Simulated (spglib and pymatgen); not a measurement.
La2SiC(NO2)2: monoclinic, a = 6.5753 Å, b = 12.9162 Å, c = 6.6802 Å, α = 90.00°, β = 105.28°, γ = 90.00°.

Give the spacings of the planes (0 3 -1) and (1 1 -1) and the angle between them.

d(0 3 -1) = 3.580 Å, d(1 1 -1) = 4.877 Å, angle between normals 51.5°; both lie in the zone [-2 -1 -3].

Give the spacings of the planes (332) and (323) and the angle between them.

d(332) = 1.489 Å, d(323) = 1.313 Å, angle between normals 11.9°; both lie in the zone [5 -3 -3].

Compute d for (0 2 -1) and (0 1 -1) and their interplanar angle.

d(0 2 -1) = 4.562 Å, d(0 1 -1) = 5.766 Å, angle between normals 18.4°; both lie in the zone [-1 0 0].

Structure: Materials Project mp-1204122, relaxed with DFT. (spglib and pymatgen; tolerance 0.01 Å.)
